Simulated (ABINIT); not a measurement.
# Input and output of a self-consistent single point for MgF2 (P4_2/mnm, 6 atoms in the cell) (ABINIT)

Computed with PBE, norm-conserving pseudopotentials (PseudoDojo nc-sr-05 PBE standard) (plane waves; ABINIT).

Input as run:

```
# MgF2, PseudoDojo nc-sr-05 PBE standard
pp_dirpath "./"
pseudos "Mg.upf, F.upf"
acell 4.7327280000 4.7327280000 3.1244200000 Angstrom
rprim
         1.0000000000    0.0000000000    0.0000000000
         0.0000000000    1.0000000000    0.0000000000
         0.0000000000    0.0000000000    1.0000000000
natom 6
ntypat 2
znucl 12 9
typat 1 1 2 2 2 2
xred
         0.0000000000    0.0000000000    0.0000000000
         0.5000000000    0.5000000000    0.5000000000
         0.3030000000    0.3030000000    0.0000000000
         0.8030000000    0.1970000000    0.5000000000
         0.1970000000    0.8030000000    0.5000000000
         0.6970000000    0.6970000000    0.0000000000
ecut 42
occopt 3
tsmear 0.00073499
nband 31
kptopt 1
ngkpt 4 4 6
nshiftk 1
shiftk 0 0 0
nstep 100
tolvrs 1.0e-10
prtwf 0
prtden 0
enunit 1
```

Log, with long lists cut:

```
 Symmetries : space group P4_2/m n m (#136); Bravais tP (primitive tetrag.)

 -outvars: echo values of preprocessed input variables --------
            acell      8.9435597814E+00  8.9435597814E+00  5.9042981241E+00 Bohr
             ecut      4.20000000E+01 Hartree
           enunit           1
              ixc     -101130
         kptrlatt        4    0    0      0    4    0      0    0    6
          kptrlen      3.54257887E+01
            natom           6
            nband          31
            ngfft          54      54      36
             nkpt          24
            nstep         100
             nsym          16
           ntypat           2
           occopt           3
          spgroup         136
           tolvrs      1.00000000E-10
           tsmear      7.34990000E-04 Hartree
            typat      1  1  2  2  2  2
             xred      0.0000000000E+00  0.0000000000E+00  0.0000000000E+00
                       5.0000000000E-01  5.0000000000E-01  5.0000000000E-01
                       3.0300000000E-01  3.0300000000E-01  0.0000000000E+00
                       8.0300000000E-01  1.9700000000E-01  5.0000000000E-01
                       1.9700000000E-01  8.0300000000E-01  5.0000000000E-01
                       6.9700000000E-01  6.9700000000E-01  0.0000000000E+00
            znucl       12.00000    9.00000

== DATASET  1 ==================================================================

 Real(R)+Recip(G) space primitive vectors, cartesian coordinates (Bohr,Bohr^-1):
 R(1)=  8.9435598  0.0000000  0.0000000  G(1)=  0.1118123  0.0000000  0.0000000
 R(2)=  0.0000000  8.9435598  0.0000000  G(2)=  0.0000000  0.1118123  0.0000000
 R(3)=  0.0000000  0.0000000  5.9042981  G(3)=  0.0000000  0.0000000  0.1693681
 Unit cell volume ucvol=  4.7226864E+02 bohr^3
 Angles (23,13,12)=  9.00000000E+01  9.00000000E+01  9.00000000E+01 degrees

 getcut: wavevector=  0.0000  0.0000  0.0000  ngfft=  54  54  36
         ecut(hartree)=     42.000   => boxcut(ratio)=   2.06963

12 -101130 1 -1 1510                          pspcod,pspxc,lmax,lloc,mmax
     nproj     2     2     0

12 -101130 2 -1 832                           pspcod,pspxc,lmax,lloc,mmax
     nproj     2     2     1

   1.82217311E+03                                ecore*ucvol(ha*bohr**3)

_setup2: Arith. and geom. avg. npw (full set) are    6140.406    6140.395

--- !BeginCycle
solver: {iscf: 7, nstep: 100, nline: 4, wfoptalg: 0, }
tolerances: {tolvrs: 1.00E-10, }
...

     iter   Etot(hartree)      deltaE(h)  residm     vres2
 ETOT  1  -217.58120606358    -2.176E+02 1.117E-01 4.982E+02
 ETOT  2  -217.68375001450    -1.025E-01 5.478E-03 4.028E+02
 ETOT  3  -217.84698259720    -1.632E-01 3.870E-03 8.300E+00
 ETOT  4  -217.84950955364    -2.527E-03 6.013E-04 9.794E-02
 ETOT  5  -217.84952060215    -1.105E-05 3.076E-04 1.675E-02
 ETOT  6  -217.84952265330    -2.051E-06 3.014E-04 6.737E-04
 ETOT  7  -217.84952269047    -3.717E-08 9.779E-05 4.136E-05
 ETOT  8  -217.84952269836    -7.885E-09 2.360E-04 9.348E-07
 ETOT  9  -217.84952269840    -3.828E-11 6.678E-05 5.083E-09
 ETOT 10  -217.84952269840    -6.793E-12 1.623E-04 2.826E-10
 ETOT 11  -217.84952269840     5.002E-12 4.066E-05 8.717E-12

 At SCF step   11       vres2   =  8.72E-12 < tolvrs=  1.00E-10 =>converged.

 Cartesian components of stress tensor (hartree/bohr^3)
  sigma(1 1)=  7.56354960E-05  sigma(3 2)=  0.00000000E+00
  sigma(2 2)=  7.56354960E-05  sigma(3 1)=  0.00000000E+00
  sigma(3 3)=  9.80164806E-05  sigma(2 1)=  0.00000000E+00

 ----iterations are completed or convergence reached----

 reduced coordinates (array xred) for    6 atoms
       0.000000000000      0.000000000000      0.000000000000
       0.500000000000      0.500000000000      0.500000000000
       0.303000000000      0.303000000000      0.000000000000
       0.803000000000      0.197000000000      0.500000000000
       0.197000000000      0.803000000000      0.500000000000
       0.697000000000      0.697000000000      0.000000000000
 cartesian forces (eV/Angstrom) at end:
    1     -0.00000000000000     0.00000000000000    -0.00000000000000
    2     -0.00000000000000     0.00000000000000    -0.00000000000000
    3      0.05396558732010     0.05396558732010    -0.00000000000000
    4      0.05396558732010    -0.05396558732010    -0.00000000000000
    5     -0.05396558732010     0.05396558732010    -0.00000000000000
    6     -0.05396558732010    -0.05396558732010    -0.00000000000000
 frms,max,avg= 3.5977058E-02 5.3965587E-02   0.000E+00  0.000E+00  0.000E+00 e/A
 length scales=  8.943559781440  8.943559781440  5.904298124111 bohr
              =  4.732728000000  4.732728000000  3.124420000000 angstroms
 Fermi (or HOMO) energy (eV) =   0.73147   Average Vxc (eV)=  -9.58113
 Eigenvalues (   eV  ) for nkpt=  24  k points:
 kpt#   1, nband= 31, wtk=  0.01042, kpt=  0.0000  0.0000  0.0000 (reduced coord)
 -71.62678  -71.62619  -38.40856  -38.40856  -38.38170  -38.38170  -38.37963  -38.37716
 -20.84220  -20.14534  -20.14534  -20.08522   -4.22704   -2.63274   -2.35565   -2.35565
  -2.19543   -2.16276   -1.56218   -1.56218   -1.13459   -0.73377   -0.73377   -0.41660
   6.25636   11.41118   11.41118   12.86534   13.59649   14.64878   15.14519
 prteigrs : prtvol=0 or 1, do not print more k-points.

--- !EnergyTerms
comment             : Components of total free energy in Hartree
kinetic             :  1.33033375362906E+02
hartree             :  7.19230183696170E+01
xc                  : -3.82373011019972E+01
Ewald energy        : -1.22074790863221E+02
psp_core            :  3.85834028739774E+00
local_psp           : -2.19699433246499E+02
non_local_psp       : -4.66527315066015E+01
internal            : -2.17849522698398E+02
'-kT*entropy'       :  1.50527866002971E-15
total_energy        : -2.17849522698398E+02
total_energy_eV     : -5.92798698586389E+03
band_energy         : -3.51720045943647E+01
...

-Cartesian components of stress tensor (GPa)         [Pressure= -2.4448E+00 GPa]
- sigma(1 1)=  2.22527274E+00  sigma(3 2)=  0.00000000E+00
- sigma(2 2)=  2.22527274E+00  sigma(3 1)=  0.00000000E+00
- sigma(3 3)=  2.88374393E+00  sigma(2 1)=  0.00000000E+00

 Calculation completed.
```

The run converged in 11 iterations.

The starting cell has typed, rounded lattice constants, without a prior relaxation at this level. Its lattice was rescaled by a random factor within 2.5 % of one.

Cost on one core of a shared machine: roughly 5 min.
